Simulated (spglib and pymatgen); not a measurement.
NaSmGeO4 in Pnma

Space group Pnma (No. 62); a = 11.728 Å, b = 6.657 Å, c = 5.363 Å, α = β = γ = 90.00°

```tsv
atom	site	symmetry	x	y	z
Na	4b	-1	0.0000	0.0000	0.5000
Sm	4c	.m.	0.2788	0.2500	0.4999
Ge	4c	.m.	0.0955	0.2500	0.9407
O	4c	.m.	0.0442	0.7500	0.1809
O	8d	1	0.1708	0.0456	0.7909
O	4c	.m.	0.1088	0.2500	0.2653
```

**Question.** List all atoms of the conventional cell.

**Answer.** 28 atoms, in fractional coordinates:

```tsv
atom	x	y	z
Na	0.0000	0.0000	0.5000
Na	0.0000	0.5000	0.5000
Na	0.5000	0.0000	0.0000
Na	0.5000	0.5000	0.0000
Sm	0.2212	0.7500	0.9999
Sm	0.2788	0.2500	0.4999
Sm	0.7212	0.7500	0.5001
Sm	0.7788	0.2500	0.0001
Ge	0.0955	0.2500	0.9407
Ge	0.4045	0.7500	0.4407
Ge	0.5955	0.2500	0.5593
Ge	0.9045	0.7500	0.0593
O	0.0442	0.7500	0.1809
O	0.4558	0.2500	0.6809
O	0.5442	0.7500	0.3191
O	0.9558	0.2500	0.8191
O	0.1708	0.0456	0.7909
O	0.1708	0.4544	0.7909
O	0.3292	0.5456	0.2909
O	0.3292	0.9544	0.2909
O	0.6708	0.0456	0.7091
O	0.6708	0.4544	0.7091
O	0.8292	0.5456	0.2091
O	0.8292	0.9544	0.2091
O	0.1088	0.2500	0.2653
O	0.3912	0.7500	0.7653
O	0.6088	0.2500	0.2347
O	0.8912	0.7500	0.7347
```

Structure: Materials Project mp-555904, relaxed with DFT. (spglib and pymatgen; tolerance 0.01 Å.)
